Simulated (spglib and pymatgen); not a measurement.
# Na4Sn3S8: one structure

```
CELL_PARAMETERS angstrom
      5.66080    -3.66610     0.00000
      5.66080     3.66610     0.00000
     -1.48809     0.00000    17.62228
ATOMIC_POSITIONS crystal
  Na 0.90050 0.56990 0.87460
  Na 0.09950 0.43010 0.12540
  Na 0.43010 0.09950 0.62540
  Na 0.56990 0.90050 0.37460
  Na 0.51430 0.76570 0.16370
  Na 0.48570 0.23430 0.83630
  Na 0.23430 0.48570 0.33630
  Na 0.76570 0.51430 0.66370
  Sn 0.73090 0.06670 0.03230
  Sn 0.26910 0.93330 0.96770
  Sn 0.93330 0.26910 0.46770
  Sn 0.06670 0.73090 0.53230
  Sn 0.91590 0.08410 0.25000
  Sn 0.08410 0.91590 0.75000
  S  0.86860 0.17120 0.92650
  S  0.13140 0.82880 0.07350
  S  0.82880 0.13140 0.57350
  S  0.17120 0.86860 0.42650
  S  0.66150 0.30070 0.14950
  S  0.33850 0.69930 0.85050
  S  0.69930 0.33850 0.35050
  S  0.30070 0.66150 0.64950
  S  0.73290 0.67290 0.51570
  S  0.26710 0.32710 0.48430
  S  0.32710 0.26710 0.98430
  S  0.67290 0.73290 0.01570
  S  0.25300 0.11360 0.25240
  S  0.74700 0.88640 0.74760
  S  0.88640 0.74700 0.24760
  S  0.11360 0.25300 0.75240
```

**Question.** Give it as an XYZ file.

**Answer.** 
```xyz
30
Lattice="5.6608 -3.6661 0.0000 5.6608 3.6661 0.0000 -1.4881 0.0000 17.6223" Properties=species:S:1:pos:R:3 pbc="T T T"
Na     7.0222    -1.2120    15.4124
Na     2.8114     1.2120     2.2098
Na     2.0673    -1.2120    11.0210
Na     7.7662     1.2120     6.6013
Na     7.0022     0.9217     2.8848
Na     2.8313    -0.9217    14.7375
Na     3.5753     0.9217     5.9264
Na     6.2582    -0.9217    11.6959
Sn     4.4670    -2.4350     0.5692
Sn     5.3665     2.4350    17.0531
Sn     6.1106    -2.4350     8.2419
Sn     3.7229     2.4350     9.3803
Sn     5.2888    -3.0495     4.4056
Sn     4.5447     3.0495    13.2167
S      4.5074    -2.5567    16.3270
S      5.3261     2.5567     1.2952
S      4.5821    -2.5567    10.1064
S      5.2514     2.5567     7.5159
S      5.2244    -1.3227     2.6345
S      4.6092     1.3227    14.9878
S      5.3532    -1.3227     6.1766
S      4.4803     1.3227    11.4457
S      7.1905    -0.2200     9.0878
S      2.6430     0.2200     8.5345
S      1.8989    -0.2200    17.3456
S      7.9346     0.2200     0.2767
S      1.6997    -0.5111     4.4479
S      8.1339     0.5111    13.1744
S      8.8779    -0.5111     4.3633
S      0.9556     0.5111    13.2590
```

The structure is the DFT-relaxed one (GGA, GGA+U or r2SCAN) of Materials Project entry mp-29626. By spglib and pymatgen, symprec 0.01 Å.
